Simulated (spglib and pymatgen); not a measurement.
Space group Cmcm (No. 63); a = 13.1418 Å, b = 7.7300 Å, c = 9.6344 Å, α = 90.00°, β = 90.00°, γ = 90.00°

```csv
atom,site,symmetry,x,y,z
La,8g,..m,0.3382,0.3336,0.2500
Al,4c,m2m,0.0000,0.1342,0.2500
Al,16h,1,0.1654,0.1709,0.0728
Al,8f,m..,0.0000,0.6649,0.0392
Al,8g,..m,0.1026,0.4430,0.2500
Rh,8e,2..,0.3291,0.0000,0.0000
Rh,4a,2/m..,0.0000,0.0000,0.0000
```

Primitive lattice vectors (Å):
```
 6.5709  -3.8650   0.0000
 6.5709   3.8650   0.0000
 0.0000   0.0000   9.6344
```

Problem. Give the reciprocal lattice vectors (with 2π) and the volume of the Brillouin zone.

Solution. rows in 1/Å:
```
 0.4781  -0.8128   0.0000
 0.4781   0.8128   0.0000
 0.0000   0.0000   0.6522
```

Zone volume 0.5069 Å⁻³.

Problem. How many irreducible k-points remain of a Γ-centred 5×5×4 mesh, with time reversal?

Solution. 27 of 100.

Structure: Materials Project mp-1211312, relaxed with DFT. Analysis: spglib and pymatgen, 0.01 Å.
